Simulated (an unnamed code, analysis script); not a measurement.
# From energies to an anisotropy constant: GdSF

How hard a magnet is GdSF at this level? Work out the anisotropy constant and what follows from it.

Calculated with the unnamed code; LDA with U = 6 eV on Gd f (ortho-atomic projectors), PAW set soft_1 (files made for PBE).

## (1) The structure

It takes space group P4/nmm (No. 129, tetragonal). The conventional cell has a = 3.830 Å, b = 3.830 Å, c = 6.853 Å, α = 90.00°, β = 90.00°, γ = 90.00°. Gd has 4 F at 2.48 Å and 5 S at 2.84 to 2.85 Å nearest. Nearest to S lie 5 Gd at 2.84 to 2.85 Å. Nearest to F lie 4 Gd at 2.48 Å. Farther neighbours and most contacts between anions are not listed.

As a file:

```cif
data_structure
_symmetry_space_group_name_H-M 'P4/nmm:1'
_symmetry_Int_Tables_number 129
_cell_length_a 3.8297
_cell_length_b 3.8297
_cell_length_c 6.8529
_cell_angle_alpha 90.000
_cell_angle_beta 90.000
_cell_angle_gamma 90.000
_cell_volume 100.51
loop_
_atom_site_label
_atom_site_type_symbol
_atom_site_symmetry_multiplicity
_atom_site_Wyckoff_symbol
_atom_site_fract_x
_atom_site_fract_y
_atom_site_fract_z
_atom_site_occupancy
Gd1 Gd 2 c 0.50000 0.00000 0.22950 1
S1 S 2 c 0.50000 0.00000 0.64500 1
F1 F 2 a 0.00000 0.00000 0.00000 1
```

The cell of this run holds 6 atoms, 2 of them with a starting moment; values «a cell» refer to the cell of the run in question.

## (2) One of the runs

input.yaml reads:

```yaml
crystal:
  lattice:
    - [3.8297, 0.0, 0.0]
    - [0.0, 3.8297, 0.0]
    - [0.0, 0.0, 6.8529]
  atoms:
    - { symbol: Gd, position: [0.5, 0.0, 0.2295], spin: 6.92, spin_axis: [0.0, 0.0, 1.0] }
    - { symbol: Gd, position: [0.0, 0.5, 0.7705], spin: 6.92, spin_axis: [0.0, 0.0, 1.0] }
    - { symbol: S, position: [0.5, 0.0, 0.645] }
    - { symbol: S, position: [0.0, 0.5, 0.355] }
    - { symbol: F, position: [0.0, 0.0, 0.0] }
    - { symbol: F, position: [0.5, 0.5, 0.0] }
kpoints:
  mp_grid: { grid: [5, 5, 3] }
hamiltonian:
  xc: lda
  hubbard:
    projectors: ortho-atomic
    sites: [{ species: Gd, l: f, u_eff: 6.0 }]
  pseudopotentials: { kind: paw_fr, paw: { folder: soft_1 }, xc_functional: pbe }
scf:
  occupations: { method: fermi_dirac, width: 0.05 }
  max_iter: 120
  convergence: { dr2_threshold: 1.0e-08 }
basis:
  ecutwfc: 420.0
magnetization:
  noncollinear: true
  spin_orbit: true
output:
  hubbard: { sites: [{ species: Gd, l: f }] }
```

Run with:

```console
dft run input.yaml --threads 1 --pin off --max-ram 2048MiB --backend cpu --events-out ev --progress --plain --runs-dir out
```

Numbers of over 12 decimals in the logs are rounded to 6 here.

Output:

```text
band count auto-derived: 86, from the close of a first SCF at 76 (N_el = 62.0; filled up to band 62; 76 by the electrons, moments and atoms)
Engine: dft, x86_64-unknown-linux-gnu
Pseudopotentials: kind: paw_fr
Pseudopotential: Gd, paw, valence charge 18, recommended cutoff 420 eV (normal), soft_1/Gd.paw
Pseudopotential: S, paw, valence charge 6, recommended cutoff 420 eV (normal), soft_1/S.paw
[...]
Gd1 f_4F: site group C4v (4mm)
  Gd1 f_4F spinor Tr n = 7.0465  λ = 0.004 0.004 0.008 0.009 0.010 0.010 0.010 0.999 0.999 0.999 0.999 0.999 0.999 0.999  [2× xz2 0.32 E1/2(0.50) | 5× xyz 0.20 E3/2(0.60) | 7× x(x2-3y2) 0.14 E3/2(0.57)]
  Tr n, λ and their labels are of the run-group-symmetrised matrices; stabiliser: 16 of 32 elements of G0×{1,Θ} (closed), max defect 3.7e-15 at τ = 3.6e-4
[key lines of the parts left out:]
SCF converged after 19 iterations (16 of them on 76 bands)
Magnetization: |M| = 13.8888 μB,  M = (+0.0000, +0.0000, +13.8888) μB
Free energy (F): -21612.855471 eV
Fermi energy:    11.290532 eV
```

Wall time 99 s (1 thread of Intel Xeon Platinum 8488C (Sapphire Rapids), shared host); peak memory 0.74 GiB.

## (3) The energies

The runs differ in the direction of the moments alone; energies count from the first direction, for a cell with a net spin moment of 13.9 μB.

| moments | E on 4×4×2 (meV) | E on 5×5×3 (meV) |
| --- | --- | --- |
| [001] | 0.0 | 0 |
| [100] | 0.1185 | 0.1021 |
| [110] | 0.1152 | 0.0988 |
| 45 degrees from [001] | ? | ? |

Wanted: E on 5×5×3 for the direction «45 degrees from [001]».

## (4) The model

With one unique axis the lowest term is E = K₁ sin²θ, θ measured from the first direction. At 90° this gives K₁ = 0.1021 meV a cell, and at 45° E = K₁/2 = 0.0510 meV.

## (5) In the units of magnets

The cell holds 100.5 Å³, and 1 meV/Å³ is 160.2 MJ/m³, so K₁ = 0.102/100.5 × 160.2 = 0.163 MJ/m³. One μB in 1 Å³ gives μ₀M = 11.654 T, so the spin moment makes μ₀M = 13.9/100.5 × 11.654 = 1.61 T. The field that turns the moments into the hard direction is B_A = 2K₁/M = 2 × 0.102/(13.9 × 0.05788) = 0.254 T, and the hardness parameter is κ = √(μ₀K₁)/μ₀M = √(1.2566 × 0.163)/1.61 = 0.28.

## (6) Summary of results

```yaml
k: 0.102 meV a cell
predicted: 0.0510 meV
computed: 0.052 meV
k_a_volume: 0.163 MJ/m³
```

What this shows: The model predicts 0.0510 meV, and the run gave 0.052 meV. With a second term K₂ sin⁴θ the two angles give K₂ = 4 (E(90°)/2 − E(45°)) = -0.0038 meV. From the coarser mesh to the finer, E([100]) goes from 0.1185 to 0.1021 meV; over all meshes run it spans 0.10 to 0.12 meV. A permanent magnet needs κ > 1 at its working temperature; here κ = 0.28 without spin fluctuations and without the orbital moment. All of this holds for the ferromagnetic order; whether the real compound orders so is not tested.

[Logs and program files are shortened in this print: banners, set-up blocks, solver, clock and traceback lines can be left out without a mark of their own.]

[Logs are printed without paths, hosts, clocks, repeated set-up lines and the standing remarks that a program may print on its own settings, such as how far it seeks lower states.]

[Hosts, paths, dates, database ids (printed as entryN), source tags and the programs' standing remarks are cut or masked in the printed files.]
